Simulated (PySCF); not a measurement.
C8H8, SMILES C=c1ccc(=C)cc1. Atoms are numbered in the order given.

```xyz
16

C      0.0000     0.0000    -2.8056
C      0.0000     0.0000    -1.4492
C      0.0000     1.2405    -0.6758
C      0.0000     1.2405     0.6758
C      0.0000     0.0000     1.4492
C      0.0000     0.0000     2.8056
C      0.0000    -1.2405     0.6758
C      0.0000    -1.2405    -0.6758
H      0.0000     0.9341    -3.3725
H      0.0000    -0.9341    -3.3725
H      0.0000     2.1844    -1.2276
H      0.0000     2.1844     1.2276
H      0.0000    -0.9341     3.3725
H      0.0000     0.9341     3.3725
H      0.0000    -2.1844     1.2276
H      0.0000    -2.1844    -1.2276
```
Charge 0, spin multiplicity 1.

Coordinates come from a B3LYP-D3(BJ)/def2-SVP optimisation.

The numbers are results of SMD-M06-2X/6-31G* (PySCF), not measurements.

Solvation free energies are E(SMD) − E(gas) at the gas-phase geometry, for 1 M in both phases. In vacuum the dipole moment is 0.00 D.

```csv
solvent,ΔG(solv) (kcal/mol),its non-electrostatic (CDS) part,dipole (D)
water,-0.4,4.7,0.00
tetrahydrofuran,___,___,___
methanol,-4.4,0.5,0.00
```

Complete the blanks. (An estimate is asked for; the answer gives what the named calculation found.)


- tetrahydrofuran, ΔG(solv) (kcal/mol): -5.1
- tetrahydrofuran, its non-electrostatic (CDS) part: -1.1
- tetrahydrofuran, dipole (D): 0.00
